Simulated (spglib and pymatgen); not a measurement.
Film: NdInNi2, Pmma (No. 51), a = 5.1700 Å, b = 4.0476 Å, c = 7.1014 Å, α = β = γ = 90.00°.

Substrate: InP, F-43m (No. 216), a = b = c = 5.9039 Å, α = β = γ = 90.00°; face (001).

Task: Find a small coincidence cell for low-index faces of NdInNi2 on InP (001), and its misfit.

Result: One answer among several that fit: lattice matching after Zur and McGill, cells up to 250 Å², about 3 % in length and 1 % in angle, strain as put on the film; geometry alone, chemistry at the interface ignored.

```csv
film face,film meshes,substrate meshes,area (Å²),side 1 (Å),side 2 (Å),angle (°),strain 1 (%),strain 2 (%)
(100),none,–,–,–,–,–,–,–
(010),none,–,–,–,–,–,–,–
(001),11,13,226.6,13.20,17.21,85.6,+0.0,-1.6
(110),none,–,–,–,–,–,–,–
```

InP: Structure: Materials Project mp-20351, relaxed with DFT.

Coordinates from mp-1079595 of the Materials Project (computed, not measured). Analysis: spglib and pymatgen, 0.01 Å.
